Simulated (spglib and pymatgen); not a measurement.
# CeInCu in P-62m

Space group P-62m (No. 189); a = 7.5110 Å, b = 7.5110 Å, c = 4.1867 Å, α = 90.00°, β = 90.00°, γ = 120.00°

| atom | site | symmetry | x | y | z |
|---|---|---|---|---|---|
| Ce | 3g | m2m | 0.4191 | 0.4191 | 0.5000 |
| In | 3f | m2m | 0.0000 | 0.2429 | 0.0000 |
| Cu | 2c | -6.. | 0.3333 | 0.6667 | 0.0000 |
| Cu | 1b | -62m | 0.0000 | 0.0000 | 0.5000 |

**Question.** Decompose the zone-centre vibrations into irreducible representations and say which are IR or Raman active.

**Answer.** Point group -6m2, 9 atoms in the primitive cell, 27 modes. Γ = 2A1' + 2A2' + 7E' + A1'' + 4A2'' + 2E''. Acoustic: E' + A2''. IR active: 6E' + 3A2''. Raman active: 2A1' + 6E' + 2E''. Silent: 2A2' + A1''. (Labels as in phonopy's character tables, standard setting.)

Structure: Materials Project mp-20665, relaxed with DFT. Analysis: spglib and pymatgen, 0.01 Å.
